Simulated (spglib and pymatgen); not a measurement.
Space group C2/m (No. 12); a = 16.6434 Å, b = 4.0875 Å, c = 10.0339 Å, α = γ = 90.00°, β = 107.75°

```json
[
 {"atom": "Sm", "site": "4i", "symmetry": "m", "x": "0.1539", "y": "0.0000", "z": "0.7005"},
 {"atom": "Sm", "site": "2a", "symmetry": "2/m", "x": "0.0000", "y": "0.0000", "z": "0.0000"},
 {"atom": "As", "site": "4i", "symmetry": "m", "x": "0.1994", "y": "0.0000", "z": "0.1310"},
 {"atom": "As", "site": "4i", "symmetry": "m", "x": "0.4609", "y": "0.0000", "z": "0.2132"},
 {"atom": "As", "site": "4i", "symmetry": "m", "x": "0.3638", "y": "0.0000", "z": "0.5461"},
 {"atom": "Pd", "site": "4i", "symmetry": "m", "x": "0.0431", "y": "0.0000", "z": "0.3317"},
 {"atom": "Pd", "site": "4i", "symmetry": "m", "x": "0.2223", "y": "0.0000", "z": "0.3899"},
 {"atom": "Pd", "site": "4i", "symmetry": "m", "x": "0.1232", "y": "0.5000", "z": "0.1999"},
 {"atom": "Pd", "site": "2d", "symmetry": "2/m", "x": "0.0000", "y": "0.5000", "z": "0.5000"},
 {"atom": "Pd", "site": "4i", "symmetry": "m", "x": "0.3211", "y": "0.0000", "z": "0.0341"}
]
```

Expand the sites to the full conventional cell.

36 atoms, in fractional coordinates:

| atom | x | y | z |
|---|---|---|---|
| Sm | 0.1539 | 0.0000 | 0.7005 |
| Sm | 0.3461 | 0.5000 | 0.2995 |
| Sm | 0.6539 | 0.5000 | 0.7005 |
| Sm | 0.8461 | 0.0000 | 0.2995 |
| Sm | 0.0000 | 0.0000 | 0.0000 |
| Sm | 0.5000 | 0.5000 | 0.0000 |
| As | 0.1994 | 0.0000 | 0.1310 |
| As | 0.3006 | 0.5000 | 0.8690 |
| As | 0.6994 | 0.5000 | 0.1310 |
| As | 0.8006 | 0.0000 | 0.8690 |
| As | 0.0391 | 0.5000 | 0.7868 |
| As | 0.4609 | 0.0000 | 0.2132 |
| As | 0.5391 | 0.0000 | 0.7868 |
| As | 0.9609 | 0.5000 | 0.2132 |
| As | 0.1362 | 0.5000 | 0.4539 |
| As | 0.3638 | 0.0000 | 0.5461 |
| As | 0.6362 | 0.0000 | 0.4539 |
| As | 0.8638 | 0.5000 | 0.5461 |
| Pd | 0.0431 | 0.0000 | 0.3317 |
| Pd | 0.4569 | 0.5000 | 0.6683 |
| Pd | 0.5431 | 0.5000 | 0.3317 |
| Pd | 0.9569 | 0.0000 | 0.6683 |
| Pd | 0.2223 | 0.0000 | 0.3899 |
| Pd | 0.2777 | 0.5000 | 0.6101 |
| Pd | 0.7223 | 0.5000 | 0.3899 |
| Pd | 0.7777 | 0.0000 | 0.6101 |
| Pd | 0.1232 | 0.5000 | 0.1999 |
| Pd | 0.3768 | 0.0000 | 0.8001 |
| Pd | 0.6232 | 0.0000 | 0.1999 |
| Pd | 0.8768 | 0.5000 | 0.8001 |
| Pd | 0.0000 | 0.5000 | 0.5000 |
| Pd | 0.5000 | 0.0000 | 0.5000 |
| Pd | 0.1789 | 0.5000 | 0.9659 |
| Pd | 0.3211 | 0.0000 | 0.0341 |
| Pd | 0.6789 | 0.0000 | 0.9659 |
| Pd | 0.8211 | 0.5000 | 0.0341 |

The structure is the DFT-relaxed one (GGA, GGA+U or r2SCAN) of Materials Project entry mp-1208854. By spglib and pymatgen, symprec 0.01 Å.
